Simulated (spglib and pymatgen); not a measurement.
Space group C2/c (No. 15); a = 11.0584 Å, b = 11.7602 Å, c = 5.6530 Å, α = γ = 90.00°, β = 118.11°

```json
[
 {"atom": "Dy", "site": "8f", "symmetry": "1", "x": "0.2675", "y": "0.1338", "z": "0.2614"},
 {"atom": "Si", "site": "8f", "symmetry": "1", "x": "0.1615", "y": "0.1044", "z": "0.6610"},
 {"atom": "Si", "site": "4e", "symmetry": "2", "x": "0.0000", "y": "0.2107", "z": "0.2500"},
 {"atom": "Si", "site": "4e", "symmetry": "2", "x": "0.0000", "y": "0.5117", "z": "0.2500"},
 {"atom": "Si", "site": "4e", "symmetry": "2", "x": "0.0000", "y": "0.2239", "z": "0.7500"},
 {"atom": "Rh", "site": "8f", "symmetry": "1", "x": "0.1008", "y": "0.3604", "z": "0.1267"},
 {"atom": "Rh", "site": "4e", "symmetry": "2", "x": "0.0000", "y": "0.0022", "z": "0.2500"}
]
```

Do the factor-group analysis of the Γ-point phonons.

Point group 2/m, 20 atoms in the primitive cell, 60 modes. Γ = 13Ag + 17Bg + 13Au + 17Bu. Acoustic: Au + 2Bu. IR active: 12Au + 15Bu. Raman active: 13Ag + 17Bg. Silent: none. (Labels as in phonopy's character tables, standard setting.)

Coordinates from mp-1188825 of the Materials Project (computed, not measured). (spglib and pymatgen; tolerance 0.01 Å.)
